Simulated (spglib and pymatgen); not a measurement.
```
CELL_PARAMETERS angstrom
      4.57885     0.00000     0.00000
      0.00000     2.83114     0.00000
      0.00000     0.00000     4.91735
ATOMIC_POSITIONS crystal
  Nb 0.75000 0.00000 0.20037
  Nb 0.25000 0.00000 0.79963
  Rh 0.75000 0.50000 0.68848
  Rh 0.25000 0.50000 0.31152
```

Q: Give the reciprocal lattice vectors (with 2π) and the volume of the Brillouin zone.

A: rows in 1/Å:
```
1.3722  0.0000  0.0000
0.0000  2.2193  0.0000
0.0000  0.0000  1.2778
```

Zone volume 3.891 Å⁻³.

Q: How many irreducible k-points remain of a Γ-centred 7×12×7 mesh, with time reversal?

A: 112 of 588.

The structure is the DFT-relaxed one (GGA, GGA+U or r2SCAN) of Materials Project entry mp-11515. Analysis: spglib and pymatgen, 0.01 Å.
